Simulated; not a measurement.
The band gap in a series of structures.

Cell A: YBrO (P4/nmm), 6 atoms in the cell, a perfect crystal on lattice vectors that match the other cells'; this is a cell from a database of computed structures that this text hasn't matched to a measured one, k-point mesh 8×8×4 on the run's own vectors.

Cell B: a slab of YBrO (P4/nmm) cut along (001), 6 atoms, square cell of 3.83 Å (14.7 Å²), symmetry P4/nmm, 5.6 Å thick under 15 Å of vacuum, in-plane vectors held at the crystal's; planes from bottom to top: Br | Y | O2 | Y | Br; all atoms within 0.5 Å of the crystal's sites, in a cell too small to show a reconstruction; the host is a cell from a database of computed structures that this text hasn't matched to a measured one; spin state with r2SCAN: run without spin, k-point mesh 8×8×1.
```
YBrO
1.0
    3.83307     0.00000     0.00000
    0.00000     3.83307     0.00000
    0.00000     0.00000    20.73114
Y Br O
2 2 2
Direct
  0.50000   0.00000   0.55429
  0.00000   0.50000   0.44571
  0.50000   0.00000   0.36569
  0.00000   0.50000   0.63431
  0.00000   0.00000   0.50000
  0.50000   0.50000   0.50000
```

Computed with an electronic-structure code (plane waves, PAW), the program's default PAW set, cutoff 420 eV, 500 eV for r2SCAN. The structures are at rest with r2SCAN+D4, within the held lattices; other levels are single points on them. HSE06 runs on coarser k-point meshes, which give the r2SCAN gaps of the finer ones within 0.03 eV. Neutral cells; Fermi-Dirac smearing of at most 0.05 eV in the solids, energies taken to zero width. The lattices are those relaxed with r2SCAN+D4, so at other levels the solids can be strained, which adds to the spread. No structure search was made; lower ones may exist. Values are for these cell sizes. Spin-orbit coupling is left out. A dispersion term ran beside these levels; it doesn't touch the electrons. Gaps are highest filled to lowest empty Kohn-Sham level on the run's k-point mesh, states of defects and surfaces included; edges off the mesh make the true gap smaller, and under 0.08 eV counts as none.

**Question.** Predict the band gap (eV) of each cell with r2SCAN.

**Answer.** 
```
system  r2SCAN
------  ------
A         5.01
B         5.36
```

With r2SCAN the value of B exceeds that of A by 0.35 eV.

**Question.** How do the other levels compare?

**Answer.** 
```
system  HSE06
------  -----
A        5.69
B        6.01
```

With HSE06 the value of B exceeds that of A by 0.32 eV.

The program is a code for electronic structure.
